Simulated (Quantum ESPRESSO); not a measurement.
## Parameter sweep on a sheet of PtSe2 (3 atoms in the cell)

```yaml
crystal:
  lattice:
    - [3.66767, 0.00000, 0.00000]
    - [-1.83384, 3.17630, 0.00000]
    - [0.00000, 0.00000, 16.98204]
  atoms:
    - { symbol: Pt, position: [0.98666, 0.01475, 0.50323] }
    - { symbol: Se, position: [0.36164, 0.67708, 0.58400] }
    - { symbol: Se, position: [0.65169, 0.30817, 0.41277] }
```

Base run A: PBE, SSSP 1.1.2 efficiency (PBE) pseudopotentials in Quantum ESPRESSO 7.5, self-consistent single point.

Its settings: ecutwfc = 40 Ry; ecutrho = 320 Ry; occupations = smearing; smearing = marzari-vanderbilt; degauss = 0.019992 Ry; potentials = {Pt: pt_pbe_v1.4.uspp.F.UPF, Se: Se_pbe_v1.uspp.F.UPF}; K_POINTS = automatic 8 8 1 0 0 0; conv_thr = 1e-11 Ry; mixing_beta = 0.2.

The starting cell was generated: these elements placed on a structure prototype, without a prior relaxation; it need not be a known phase or ordering of this composition. Its atoms were displaced at random. Spin polarisation is off. In the base run, forces exceed 1 eV/Å.

| run | change | largest force (eV/Å) |
|---|---|---|
| A | base | 2.071 |
| B | pseudopotentials: {Pt: pt_pbe_v1.4.uspp.F.UPF, Se: Se_pbe_v1.uspp.F.UPF} → {Pt: pt_lda_v1.4.uspp.F.UPF, Se: se_lda_v1.uspp.F.UPF} [LDA (PZ)] | 2.170 |
| C | input_dft: default → pbesol [PBEsol] | 2.012 |
| D | input_dft: default → rpbe [RPBE] | 2.091 |
| E | input_dft: default → revpbe [revPBE] | 2.086 |
| F | input_dft: default → blyp [BLYP] | 2.155 |
| G | input_dft: default → wc [Wu-Cohen GGA] | 2.031 |
| H | input_dft: default → pw91 [PW91] | 2.075 |
| I | input_dft: default → vdw-df2 [vdW-DF2] | 2.246 |
| J | input_dft: default → vdw-df-cx [vdW-DF-cx] | 2.053 |
| K | input_dft: default → rvv10 [rVV10] | 2.174 |

Run C against A: The largest force goes from 2.071 to 2.012 eV/Å.

Run F against A: The largest force goes from 2.071 to 2.155 eV/Å.

Run G against A: The largest force goes from 2.071 to 2.031 eV/Å.
